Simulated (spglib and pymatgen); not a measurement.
**K2Cu3(SeO3)4: a form to analyse**

The cell below is in an arbitrary setting: basis, origin, orientation and order of atoms are not standard.

```
K2Cu3(SeO3)4
1.0
    0.95920    -4.43430    -3.11031
   10.74050    -4.32503     3.79964
    3.33681    -8.51034     2.69789
Cu K O Se
3 2 12 4
Direct
  0.39383   0.46634   0.69232
  0.24483   0.68494   0.22192
  0.54283   0.24774   0.16272
  0.12973   0.76594   0.80902
  0.65793   0.16674   0.57562
  0.91593   0.43784   0.93052
  0.11273   0.85914   0.02292
  0.17453   0.08244   0.34972
  0.43163   0.43854   0.95762
  0.65223   0.69284   0.83492
  0.67493   0.07354   0.36172
  0.61313   0.85024   0.03492
  0.87173   0.49484   0.45412
  0.30973   0.22594   0.90402
  0.47793   0.70674   0.48062
  0.35603   0.49414   0.42702
  0.13543   0.23984   0.54972
  0.72473   0.87884   0.14412
  0.06293   0.05384   0.24052
  0.78413   0.59574   0.74842
  0.00353   0.33694   0.63622
```

Find the space group, the conventional cell and the occupied Wyckoff positions.

Triclinic, point group -1, Pearson symbol aP21; the primitive cell holds 21 atoms. Sites, in one of the equivalent choices of origin:

Space group P-1 (No. 2); a = 5.5007 Å, b = 7.4835 Å, c = 8.5759 Å, α = 96.21°, β = 108.39°, γ = 93.19°

```
atom  site  symmetry       x       y       z
----  ----  --------  ------  ------  ------
K       2i         1  0.1522  0.5837  0.2996
Cu      2i         1  0.5992  0.2518  0.2186
Cu      1a        -1  0.0000  0.0000  0.0000
Se      2i         1  0.4242  0.1855  0.8706
Se      2i         1  0.1952  0.1357  0.4125
O       2i         1  0.4423  0.2766  0.3928
O       2i         1  0.7247  0.2375  0.0278
O       2i         1  0.0542  0.7265  0.6161
O       2i         1  0.6275  0.6309  0.2265
O       2i         1  0.1128  0.9713  0.2404
O       2i         1  0.2682  0.2097  0.0285
```

Structure: Materials Project mp-556074, relaxed with DFT. By spglib and pymatgen, symprec 0.01 Å.
